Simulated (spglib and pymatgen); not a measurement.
```
CELL_PARAMETERS angstrom
      4.43724     0.00000     0.00000
     -2.21862     3.84276     0.00000
      0.00000     0.00000     7.26548
ATOMIC_POSITIONS crystal
  Mg 0.33333 0.66667 0.37670
  Mg 0.66667 0.33333 0.00969
  Zn 0.00000 0.00000 0.62299
  Sb 0.00000 0.00000 0.22695
  Sb 0.33333 0.66667 0.76367
```

Q: Give the reciprocal lattice vectors (with 2π) and the volume of the Brillouin zone.

A: rows in 1/Å:
```
1.4160  0.8175  0.0000
0.0000  1.6351  0.0000
0.0000  0.0000  0.8648
```

Zone volume 2.002 Å⁻³.

Q: Reduce the Γ-centred 9×9×5 Monkhorst–Pack mesh by symmetry and time reversal: how many points are left?

A: 50 of 405.

The structure is the DFT-relaxed one (GGA, GGA+U or r2SCAN) of Materials Project entry mp-1222152. By spglib and pymatgen, symprec 0.01 Å.
